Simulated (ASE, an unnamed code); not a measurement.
# A ladder of settings on H-capped BAs nanowire along [111] (272 atoms), part 2 of 3

Aim: see how far forces, energy and gap of H-capped BAs nanowire along [111] (272 atoms) move when the settings change, and what each change costs. A setting counts as converged where the r.m.s. difference of forces stays under 1 % of the r.m.s. force.

unnamed code; Kohn-Sham DFT, PBE, PAW (set soft_2), plane waves.

The cell: 76 B, 76 As and 120 H. Beside vacuum, support functions can miss their usual error bounds without a warning. Sampling is at Γ alone, for a cell whose periodic width is 33 Å.

So far. Step 3 (Cutoff 250 eV): Forces differ from the reference by 74 meV/Å r.m.s., 14 % of their size, far over a tolerance of 1 %; the energy by +264 meV/atom and the gap by +0.017 eV. The setting is coarser than the default on purpose. Step 4 (Spin polarised): Forces differ from the reference by 0.005 meV/Å r.m.s., 0.001 % of their size. The run ended on the unpolarised solution; from a start without moments that doesn't show that none is preferred.

**5. Cutoff 200 eV**

A lower cutoff means fewer plane waves; the question is what that does to the forces. It goes from 420 to 200 eV.

Contents of input.yaml:

```yaml
crystal:
  lattice:
    - [19.23785, 0.0, 0.0]
    - [0.0, 20.35582, 0.0]
    - [0.0, 0.0, 33.09603]
  atoms:
    [... the 272 atom lines of step 2 ...]
kpoints:
  mp_grid: { grid: [1, 1, 1] }
hamiltonian:
  xc: pbe
scf:
  occupations: { method: gaussian, width: 0.05 }
output:
  forces: true
  populations: true
  dos:
    method: { smearing: { sigma: 0.15 } }
    de: 0.1
    projected: { site_lists: { As: [As], B: [B], H: [H] } }
  eigenvalues: true
basis:
  ecutwfc: "200 eV"
```

The run is started by

```bash
$ dft run input.yaml --threads 32 --pin off --max-ram 143360MiB --backend cuda --events-out ev --progress --plain --runs-dir out
```

Numbers of over 12 decimals in the logs are rounded to 6 here.

What it wrote:

```text
[...]
GPU FFT provider: cuFFT
GPU libraries: cuBLAS 13.8.1, cuFFT 12.4.0, cuSOLVER 12.3.2
[...]
Crystal: 272 atoms, lattice volume = 12960.479 Å³
Basis set: ecut = 200 eV, 83227 PW (Γ), exchange–correlation on 180×192×320 points (8 copies of the dense FFT grid, shifted against one another)
Bands: 1016, of which v1, the nominal top of the filled ones, is band 744 counted from 1 (743 counted from 0)
Symmetry: 1 space group operations
[...]
k-points: 1
[...]
GPU buffer pool allocated for 1382400 grid points (all kernels)
[...]
SCF iter   1: F=—  HF=-382477.985513 eV  |F-HF|=—  |Δ(HF+E_count)|=         —  Δρ=8.91e-3  dr2=7.28e0  ethr=1.77e-3  ⟨swp⟩=7.0  Hψ=4391  notcnv=0  defer=12
[...]
SCF iter  12: F=-382399.824074 eV  HF=-382399.824074 eV  |F-HF|=5.82e-9  |Δ(HF+E_count)|=   1.29e-8  Δρ=2.26e-7  dr2=1.50e-8  ethr=6.72e-12  ⟨swp⟩=4.0  Hψ=2050  notcnv=0
SCF 1 converged in 12 iterations: F = -382399.824074 eV  dr2 = 1.50e-8
[...]
SCF converged after 12 iterations
Free energy (F): -382399.824074 eV
[...]
Internal energy: -382399.824074 eV  (E = F + TS)
E sigma→0 (E₀):  -382399.824074 eV
Fermi energy:    -0.819807 eV
[...]
--- Forces (eV/Å), atoms counted from 1 ---
[... 272 lines of forces left out ...]
  max |Σ_I F_I| component: 1.26e-4 eV/Å
--- Band table (eV) ---
[... left out ...]
--- Löwdin populations: 272 sites ---
  site symbol       q [e]
[... 272 lines, one an atom, left out ...]
  spilling = 0.005257 (of n_electrons = 1488.000000)
```

Wall time 3.8 s (1 × NVIDIA GB200 with 32 threads of Arm Neoverse V2, shared host); peak memory 1.9 GiB; 13 s of CPU time.

That memory is the host's; the program planned up to 12.4 GiB on the GPU.

Forces differ from the reference by 118 meV/Å r.m.s., 22 % of their size, far over a tolerance of 1 %; the energy by +1535 meV/atom and the gap by +0.028 eV. The setting is coarser than the default on purpose.

**6. Support functions high**

The cell is solved in localised support functions.

This step: Kohn-Sham DFT, PBE, PAW (set soft_2), localised support functions (high) (unnamed code).

input.yaml, the sections that differ from step 5:

```yaml
scf:
  occupations: { method: gaussian, width: 0.05 }
  eigensolver: { kind: { support_functions: { accuracy: high } } }
  mixing: { beta: 0.2 }
  max_iter: 150
output:
  forces: true
  populations: true
  dos:
    method: { smearing: { sigma: 0.08 } }
    de: 0.1
    projected: { site_lists: { As: [As], B: [B], H: [H] } }
  eigenvalues: true
# crystal, kpoints, hamiltonian: as in step 5
# basis: removed
```

What it wrote:

```text
Warning: scf.eigensolver.kind.support_functions: disabling space-group detection — the functions' gradient is summed over unrotated k-points, so no spatial operation reduces the k-mesh or symmetrises the density; time reversal is kept, so that k and −k are solved as one point where they differ and the mesh holds both, and exact exchange and, on two spinor components, a DFT+U term hold to it where the run has them: [...]
settings of this run that can trade accuracy for cost: scf.eigensolver.kind.support_functions [...]
[...]
GPU FFT provider: cuFFT
GPU libraries: cuBLAS 13.8.1, cuFFT 12.4.0, cuSOLVER 12.3.2
[...]
Crystal: 272 atoms, lattice volume = 12960.479 Å³
Basis set: ecut = 420 eV, 253259 PW (Γ), exchange–correlation on 270×288×480 points (8 copies of the dense FFT grid, shifted against one another)
Bands: 893, of which v1, the nominal top of the filled ones, is band 744 counted from 1 (743 counted from 0)
Symmetry: 1 space group operations
k-points: 1
[...]
GPU buffer pool allocated for 4665600 grid points (all kernels)
[...]
SCF iter   1: F=—  HF=-382863.690155 eV  |F-HF|=—  |Δ(HF+E_count)|=         —  Δρ=3.94e-2  dr2=2.83e2  ethr=1.00e-1
[...]
SCF iter  19: F=—  HF=-382817.936824 eV  |F-HF|=—  |Δ(HF+E_count)|=   3.61e-4  Δρ=3.40e-7  dr2=1.72e-8  ethr=4.32e-12  κ⁻¹=2.5e-6(r=7)
SCF iter  20: F=-382817.937091 eV  HF=-382817.937091 eV  |F-HF|=8.15e-10  |Δ(HF+E_count)|=   2.66e-4  Δρ=2.26e-7  dr2=9.40e-9  ethr=1.16e-12
SCF 1 converged in 20 iterations: F = -382817.940966 eV  dr2 = 9.40e-9
[...]
output.dos: on the support functions the solved levels are converged up to 2.676 eV from the Fermi level, so that the curves end at 2.222 eV, below the run's highest bands: a larger scf.n_extra_bands or scf.max_iter (beside forces or a stress its default or more) can extend them
SCF converged after 20 iterations
Stability not checked: this state was not tested for a lower state beside it, because the mixer in use, unlike msr1, does not test its closes by its own steps (another_mixer; see scf.mixing.algorithm and scf.lower_state_search)
Free energy (F): -382817.940966 eV
[...]
Internal energy: -382817.940966 eV  (E = F + TS)
E sigma→0 (E₀):  -382817.940966 eV
Fermi energy:    -0.804440 eV
[...]
Σ components = -382817.940966   (vs F -382817.940966, Δ=0.00e0)
--- Forces (eV/Å), atoms counted from 1 ---
[... 272 lines of forces left out ...]
  max |Σ_I F_I| component: 3.16e-3 eV/Å
--- Band table (eV) ---
[... left out ...]
--- Löwdin populations: 272 sites ---
  site symbol       q [e]
[... 272 lines, one an atom, left out ...]
  spilling = 0.004848 (of n_electrons = 1488.000000)
```

The job ended after 12 s (1 × NVIDIA GB200 with 32 threads; peak memory 5.8 GiB).

That memory is the host's; the program planned up to 17 GiB on the GPU.

The program notes that the band table was not solved further than the SCF left it and it switched symmetry off.

Keys that differ from the reference: support_functions.accuracy = "high", scf.max_iter = 150 and scf.mixing.beta = 0.2.

Forces differ from the reference by 1.9 meV/Å r.m.s., 0.36 % of their size, within a tolerance of 1 %; the energy by -1.8 meV/atom. It took 12 s and 20 cycles; the reference's time can't be set against it, since the two runs asked for unlike analyses.

**7. Functional PBE0**

PBE0 mixes in a quarter of exact exchange at all ranges.

This step: Kohn-Sham DFT, PBE0, PAW (set soft_2), plane waves (unnamed code).

input.yaml, the sections that differ from step 6:

```yaml
hamiltonian:
  xc: pbe0
scf:
  occupations: { method: gaussian, width: 0.05 }
output:
  forces: true
  populations: true
  dos:
    method: { smearing: { sigma: 0.1 } }
    de: 0.1
    projected: { site_lists: { As: [As], B: [B], H: [H] } }
  eigenvalues: true
# crystal, kpoints: as in step 6
```

What it wrote:

```text
[...]
GPU FFT provider: cuFFT
GPU libraries: cuBLAS 13.8.1, cuFFT 12.4.0, cuSOLVER 12.3.2
[...]
Crystal: 272 atoms, lattice volume = 12960.479 Å³
Basis set: ecut = 420 eV, 253259 PW (Γ), exchange–correlation on 270×288×450 points (8 copies of the dense FFT grid, shifted against one another)
Bands: 1016, of which v1, the nominal top of the filled ones, is band 744 counted from 1 (743 counted from 0)
Symmetry: 1 space group operations
[...]
k-points: 1
[...]
GPU buffer pool allocated for 4374000 grid points (all kernels)
[...]
SCF iter   1: F=—  HF=-382817.702154 eV  |F-HF|=—  |Δ(HF+E_count)|=         —  Δρ=2.23e-3  dr2=2.47e0  ethr=1.77e-3  ⟨swp⟩=19.0  Hψ=7384  notcnv=0  reapply=1
[...]
SCF iter   3: F=—  HF=-382817.339061 eV  |F-HF|=—  |Δ(HF+E_count)|=   6.76e-1  Δρ=6.61e-4  dr2=1.32e-1  ethr=7.34e-6  ⟨swp⟩=6.0  Hψ=5959  notcnv=0  defer=129
eigensolver tolerance schedule calibrated: the retry pair's looser diagonalisation under-reported the residual by θ = 0.17 (0.13/decade); ethr = c·dr2/N_el runs at the constant in force after the calibration composes with the one it found (an armed cap, an earlier calibration), c = 6.4e-2
SCF iter   4: F=—  HF=-382817.346140 eV  |F-HF|=—  |Δ(HF+E_count)|=   7.08e-3  Δρ=2.26e-4  dr2=1.12e-2  ethr=5.65e-6  ⟨swp⟩=4.0  Hψ=2424  notcnv=0  defer=62
[...]
SCF iter   6: F=-382817.351422 eV  HF=-382817.351812 eV  |F-HF|=3.91e-4  |Δ(HF+E_count)|=   5.98e-4  Δρ=3.51e-5  dr2=6.18e-4  ethr=6.52e-8  ⟨swp⟩=5.0  Hψ=2410  notcnv=0  defer=15
SCF 1 stopped early in 6 iterations: F = -382817.351422 eV  dr2 = 6.18e-4
[...]
GPU FFT provider: cuFFT
GPU libraries: cuBLAS 13.8.1, cuFFT 12.4.0, cuSOLVER 12.3.2
[...]
GPU buffer pool allocated for 4374000 grid points (all kernels)
[...]
Exchange kernel: α = 0.2500, full range, Wigner–Seitz truncation, v(0) = 18365.9040 eV·Å³, q-mesh 1×1×1, nearest image of the exchange supercell L = 19.24 Å, pair-density grid 90×90×144, without the augmentation charges, whose exchange is taken in its separable form (sized by the pseudopotential files, 135×144×225 at the most)
Frozen-core exchange: fock
SCF iter   1: F=—  HF=-382928.185571 eV  |F-HF|=—  |Δ(HF+E_count)|=         —  Δρ=2.54e-3  dr2=4.11e-1  ethr=4.15e-7  ⟨swp⟩=20.0  Hψ=8705  notcnv=62  reapply=1
[...]
SCF iter   7: F=—  HF=-382928.169199 eV  |F-HF|=—  |Δ(HF+E_count)|=   7.71e-3  Δρ=5.36e-5  dr2=4.47e-4  ethr=8.09e-9  ⟨swp⟩=6.0  Hψ=4271  notcnv=0  defer=34
SCF iter   8: F=-382928.169051 eV  HF=-382928.169067 eV  |F-HF|=1.65e-5  |Δ(HF+E_count)|=   1.32e-4  Δρ=8.21e-6  dr2=3.54e-5  ethr=8.09e-9  ⟨swp⟩=5.0  Hψ=2309  notcnv=0  defer=26
SCF 2 stopped early in 8 iterations: F = -382928.169051 eV  dr2 = 3.54e-5
  Residual-converged pass: ⟨swp⟩=4.0  Hψ=2530  notcnv=0  max |occ|·‖R‖ = 6.2e-6 eV (tolerance 6.7e-6 eV)  dr2=3.46e-5  dr2_onsite=7.16e-7  max |Δocc| = 0.0e0
hybrid outer 1: dexx = +5.020e-1 eV, tail = 2.04e-3 eV
GPU FFT provider: cuFFT
GPU libraries: cuBLAS 13.8.1, cuFFT 12.4.0, cuSOLVER 12.3.2
[...]
GPU buffer pool allocated for 4374000 grid points (all kernels)
[...]
Frozen-core exchange: fock
SCF iter   1: F=—  HF=-382928.182137 eV  |F-HF|=—  |Δ(HF+E_count)|=         —  Δρ=2.01e-5  dr2=3.80e-5  ethr=6.85e-7  ⟨swp⟩=20.0  Hψ=3957  notcnv=14  reapply=1
[...]
SCF iter   5: F=—  HF=-382928.182212 eV  |F-HF|=—  |Δ(HF+E_count)|=   7.59e-7  Δρ=9.07e-7  dr2=2.13e-7  ethr=1.51e-11 (applied; sched 1.04e-11)  ⟨swp⟩=8.0  Hψ=3521  notcnv=0  defer=111
SCF iter   6: F=-382928.182212 eV  HF=-382928.182212 eV  |F-HF|=4.26e-8  |Δ(HF+E_count)|=   4.06e-8  Δρ=2.29e-7  dr2=4.99e-8  ethr=1.21e-11 (applied; sched 8.89e-12)  ⟨swp⟩=8.0  Hψ=2872  notcnv=0  defer=52
SCF 3 converged in 6 iterations: F = -382928.182212 eV  dr2 = 4.99e-8
[...]
hybrid outer 2: dexx = +3.536e-5 eV, tail = 7.42e-7 eV, Δε = 4.27e-3 eV (about 1.40e-4 eV left of the loop's levels), ΔF = 6.75e-3 eV/Å (tail 9.47e-4)
hybrid SCF converged: 2 outer / 14 inner (+6 warm-up), last move |dexx| = 3.54e-5 eV, tail = 7.42e-7 eV
[...]
Free energy (F): -382928.182214 eV
Frozen-core exchange: fock
[...]
Internal energy: -382928.182214 eV  (E = F + TS)
E sigma→0 (E₀):  -382928.182214 eV
Fermi energy:    -0.815981 eV
[...]
Σ components = -382928.182214   (vs F -382928.182214, Δ=-1.16e-10)
--- Forces (eV/Å), atoms counted from 1 ---
[... 272 lines of forces left out ...]
  max |Σ_I F_I| component: 2.05e-3 eV/Å
--- Band table (eV) ---
[... left out ...]
--- Löwdin populations: 272 sites ---
  site symbol       q [e]
[... 272 lines, one an atom, left out ...]
  spilling = 0.005035 (of n_electrons = 1488.000000)
```

The job ended after 1.7 min (1 × NVIDIA GB200 with 32 threads; peak memory 10 GiB; 3.9 min of CPU time).

That memory is the host's; the program planned up to 48.9 GiB on the GPU.

Forces differ from the reference by 85 meV/Å r.m.s., 16 % of their size; the gap by +1.5 eV. It took 1.7 min and 20 cycles; the reference's time can't be set against it, since the two runs asked for unlike analyses.

**8. Functional r2SCAN (500 eV)**

The meta-GGA r2SCAN uses the kinetic energy density as well as the density and its gradient. Besides, the cutoff goes from 420 to 500 eV.

This step: Kohn-Sham DFT, r2SCAN, PAW (set soft_2), plane waves (unnamed code).

Edit input.yaml of step 7 so:

```diff
@@ -10,3 +10,3 @@
 hamiltonian:
-  xc: pbe0
+  xc: r2scan
 scf:
@@ -17,3 +17,3 @@
   dos:
-    method: { smearing: { sigma: 0.1 } }
+    method: { smearing: { sigma: 0.08 } }
     de: 0.1
```

What it wrote:

```text
[...]
GPU FFT provider: cuFFT
GPU libraries: cuBLAS 13.8.1, cuFFT 12.4.0, cuSOLVER 12.3.2
[...]
Crystal: 272 atoms, lattice volume = 12960.479 Å³
Basis set: ecut = 500 eV, 328933 PW (Γ), exchange–correlation on 576×600×972 points (64 copies of the dense FFT grid, shifted against one another)
Bands: 1016, of which v1, the nominal top of the filled ones, is band 744 counted from 1 (743 counted from 0)
Symmetry: 1 space group operations
[...]
k-points: 1
[...]
GPU buffer pool allocated for 5248800 grid points (all kernels)
[...]
SCF iter   1: F=—  HF=-383526.460798 eV  |F-HF|=—  |Δ(HF+E_count)|=         —  Δρ=3.25e-3  dr2=3.28e0  dr2_τ=8.85e0  ethr=1.77e-3  ⟨swp⟩=7.0  Hψ=4579  notcnv=0  defer=95
[...]
SCF iter   9: F=—  HF=-383525.386865 eV  |F-HF|=—  |Δ(HF+E_count)|=   1.23e-5  Δρ=1.80e-6  dr2=6.99e-7  dr2_τ=1.61e-8  ethr=3.44e-10  ⟨swp⟩=3.0  Hψ=1173  notcnv=0  defer=260
SCF iter  10: F=-383525.386867 eV  HF=-383525.386867 eV  |F-HF|=2.08e-7  |Δ(HF+E_count)|=   2.02e-6  Δρ=7.04e-7  dr2=9.69e-8  dr2_τ=2.90e-9  ethr=6.72e-12  ⟨swp⟩=21.0  Hψ=7053  notcnv=0
SCF 1 converged in 10 iterations: F = -383525.386867 eV  dr2 = 9.69e-8
[...]
SCF converged after 10 iterations
Free energy (F): -383525.386867 eV
[...]
Internal energy: -383525.386867 eV  (E = F + TS)
E sigma→0 (E₀):  -383525.386867 eV
Fermi energy:    -0.771365 eV
[...]
Σ components = -383525.386867   (vs F -383525.386867, Δ=0.00e0)
--- Forces (eV/Å), atoms counted from 1 ---
[... 272 lines of forces left out ...]
  max |Σ_I F_I| component: 1.09e-4 eV/Å
--- Band table (eV) ---
[... left out ...]
--- Löwdin populations: 272 sites ---
  site symbol       q [e]
[... 272 lines, one an atom, left out ...]
  spilling = 0.005119 (of n_electrons = 1488.000000)
```

Wall time 12 s (1 × NVIDIA GB200 with 32 threads); peak memory 4.3 GiB; 39 s of CPU time.

That memory is the host's; the program planned up to 41.1 GiB on the GPU.

Forces differ from the reference by 91 meV/Å r.m.s., 17 % of their size; the gap by +0.30 eV. It took 12 s and 10 cycles; the reference's time can't be set against it, since the two runs asked for unlike analyses.

**9. Own harder PAW set (800 eV)**

Another set of potentials is tried, to see how much of the result hangs on them. Both sets freeze the same number of core electrons. Besides, the cutoff goes from 420 to 800 eV.

This step: Kohn-Sham DFT, PBE, PAW (dft set), plane waves (unnamed code).

Edit input.yaml of step 8 so:

```diff
@@ -10,3 +10,4 @@
 hamiltonian:
-  xc: r2scan
+  xc: pbe
+  pseudopotentials: { kind: paw, source: dft }
 scf:
@@ -17,3 +18,3 @@
   dos:
-    method: { smearing: { sigma: 0.08 } }
+    method: { smearing: { sigma: 0.1 } }
     de: 0.1
```

What it wrote:

```text
[...]
GPU FFT provider: cuFFT
GPU libraries: cuBLAS 13.8.1, cuFFT 12.4.0, cuSOLVER 12.3.2
[...]
Crystal: 272 atoms, lattice volume = 12960.479 Å³
Basis set: ecut = 800 eV, 665833 PW (Γ), exchange–correlation on 360×384×640 points (8 copies of the dense FFT grid, shifted against one another)
Bands: 1016, of which v1, the nominal top of the filled ones, is band 744 counted from 1 (743 counted from 0)
Symmetry: 1 space group operations
[...]
k-points: 1
[...]
GPU buffer pool allocated for 11059200 grid points (all kernels)
[...]
GPU projectors: on the FFT box's points about the atoms, with room for 1529220 of them (16 bands a pass); a geometry past the room, sums that fail their trial, or a want of GPU memory keeps the tables, and a block in half precision can take them where they are the faster
[...]
SCF iter   1: F=—  HF=-382931.875820 eV  |F-HF|=—  |Δ(HF+E_count)|=         —  Δρ=4.34e-2  dr2=3.28e2  ethr=3.10e-3  ⟨swp⟩=7.0  Hψ=4521  notcnv=0  defer=169
[...]
SCF iter  11: F=—  HF=-382820.598231 eV  |F-HF|=—  |Δ(HF+E_count)|=   1.87e-6  Δρ=1.83e-6  dr2=3.95e-7  ethr=3.62e-10  ⟨swp⟩=2.0  Hψ=1324  notcnv=0  defer=254
SCF iter  12: F=-382820.598232 eV  HF=-382820.598232 eV  |F-HF|=5.30e-8  |Δ(HF+E_count)|=   6.11e-7  Δρ=6.13e-7  dr2=5.66e-8  ethr=6.72e-12  ⟨swp⟩=20.0  Hψ=7358  notcnv=0
SCF 1 converged in 12 iterations: F = -382820.598232 eV  dr2 = 5.66e-8
[...]
SCF converged after 12 iterations
Free energy (F): -382820.598232 eV
[...]
Internal energy: -382820.598232 eV  (E = F + TS)
E sigma→0 (E₀):  -382820.598232 eV
Fermi energy:    -0.815520 eV
[...]
Σ components = -382820.598232   (vs F -382820.598232, Δ=0.00e0)
--- Forces (eV/Å), atoms counted from 1 ---
[... 272 lines of forces left out ...]
  max |Σ_I F_I| component: 4.45e-4 eV/Å
--- Band table (eV) ---
[... left out ...]
--- Löwdin populations: 272 sites ---
  site symbol       q [e]
[... 272 lines, one an atom, left out ...]
  spilling = 0.004762 (of n_electrons = 1488.000000)
```

Wall time 15 s (1 × NVIDIA GB200 with 32 threads); peak memory 7.5 GiB.

That memory is the host's; the program planned up to 80.8 GiB on the GPU.

Keys that differ from the reference: hamiltonian.pseudopotentials.kind = "paw" and hamiltonian.pseudopotentials.source = "dft".

Forces differ from the reference by 2.6 meV/Å r.m.s., 0.48 % of their size. It took 15 s and 12 cycles; the reference's time can't be set against it, since the two runs asked for unlike analyses.

**10. Support functions medium**

The cell is solved in localised support functions.

This step: Kohn-Sham DFT, PBE, PAW (set soft_2), localised support functions (medium) (unnamed code).

input.yaml, the sections that differ from step 9:

```yaml
hamiltonian:
  xc: pbe
scf:
  occupations: { method: gaussian, width: 0.05 }
  eigensolver: { kind: { support_functions: { accuracy: medium } } }
  mixing: { beta: 0.2 }
  max_iter: 150
output:
  forces: true
  populations: true
  dos:
    method: { smearing: { sigma: 0.08 } }
    de: 0.1
    projected: { site_lists: { As: [As], B: [B], H: [H] } }
  eigenvalues: true
# crystal, kpoints: as in step 9
```

What it wrote:

```text
[...]
GPU FFT provider: cuFFT
GPU libraries: cuBLAS 13.8.1, cuFFT 12.4.0, cuSOLVER 12.3.2
[...]
Crystal: 272 atoms, lattice volume = 12960.479 Å³
Basis set: ecut = 420 eV, 253259 PW (Γ), exchange–correlation on 270×288×450 points (8 copies of the dense FFT grid, shifted against one another)
Bands: 893, of which v1, the nominal top of the filled ones, is band 744 counted from 1 (743 counted from 0)
Symmetry: 1 space group operations
k-points: 1
[...]
GPU buffer pool allocated for 4374000 grid points (all kernels)
[...]
SCF iter   1: F=—  HF=-382859.357230 eV  |F-HF|=—  |Δ(HF+E_count)|=         —  Δρ=3.94e-2  dr2=2.84e2  ethr=1.00e-1
[...]
SCF iter  14: F=—  HF=-382817.921702 eV  |F-HF|=—  |Δ(HF+E_count)|=   2.45e-3  Δρ=8.30e-6  dr2=7.40e-6  ethr=1.86e-9  κ⁻¹=1.6e-5(r=7)
SCF iter  15: F=-382817.922563 eV  HF=-382817.922564 eV  |F-HF|=5.63e-7  |Δ(HF+E_count)|=   8.62e-4  Δρ=4.76e-6  dr2=3.92e-6  ethr=4.97e-10
SCF 1 converged in 15 iterations: F = -382817.939060 eV  dr2 = 3.92e-6
[...]
SCF converged after 15 iterations
[...]
Free energy (F): -382817.939060 eV
[...]
Internal energy: -382817.939060 eV  (E = F + TS)
E sigma→0 (E₀):  -382817.939060 eV
Fermi energy:    -0.804546 eV
[...]
Σ components = -382817.939060   (vs F -382817.939060, Δ=0.00e0)
--- Forces (eV/Å), atoms counted from 1 ---
[... 272 lines of forces left out ...]
  max |Σ_I F_I| component: 1.40e-2 eV/Å
--- Band table (eV) ---
[... left out ...]
--- Löwdin populations: 272 sites ---
  site symbol       q [e]
[... 272 lines, one an atom, left out ...]
  spilling = 0.004848 (of n_electrons = 1488.000000)
```

Wall time 7.8 s (1 × NVIDIA GB200 with 32 threads); peak memory 4 GiB.

That memory is the host's; the program planned up to 10.2 GiB on the GPU.

Keys that differ from the reference: support_functions.accuracy = "medium", scf.max_iter = 150 and scf.mixing.beta = 0.2.

Forces differ from the reference by 1.8 meV/Å r.m.s., 0.34 % of their size, within a tolerance of 1 %; the energy by -1.8 meV/atom.

(Continued in part 3 of 3.)

[Logs are printed without paths, hosts, clocks, repeated set-up lines and the standing remarks that a program may print on its own settings, such as how far it seeks lower states.]

[Hosts, paths, dates, database ids (printed as entryN), source tags and the programs' standing remarks are cut or masked in the printed files.]
